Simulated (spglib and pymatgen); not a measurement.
## NaHoSe2 in R-3m

```cif
data_Ho3Na3Se6
_chemical_formula_sum 'Na3 Ho3 Se6'
_space_group_name_H-M_alt 'R-3m :H'
_space_group_IT_number 166
_space_group_name_Hall '-R 3 2"'
_cell_length_a 4.09876
_cell_length_b 4.09876
_cell_length_c 20.77811
_cell_angle_alpha 90.000
_cell_angle_beta 90.000
_cell_angle_gamma 120.000
loop_
_atom_site_label
_atom_site_type_symbol
_atom_site_symmetry_multiplicity
_atom_site_Wyckoff_symbol
_atom_site_fract_x
_atom_site_fract_y
_atom_site_fract_z
_atom_site_occupancy
Na1 Na 3 b 0.00000 0.00000 0.50000 1
Ho1 Ho 3 a 0.00000 0.00000 0.00000 1
Se1 Se 6 c 0.00000 0.00000 0.25662 1
```

### Question
Decompose the zone-centre vibrations into irreducible representations and say which are IR or Raman active.

### Answer
Point group -3m, 4 atoms in the primitive cell, 12 modes. Γ = A1g + Eg + 3A2u + 3Eu. Acoustic: A2u + Eu. IR active: 2A2u + 2Eu. Raman active: A1g + Eg. Silent: none. (Labels as in phonopy's character tables, standard setting.)

The structure is the DFT-relaxed one (GGA, GGA+U or r2SCAN) of Materials Project entry mp-999474. By spglib and pymatgen, symprec 0.01 Å.
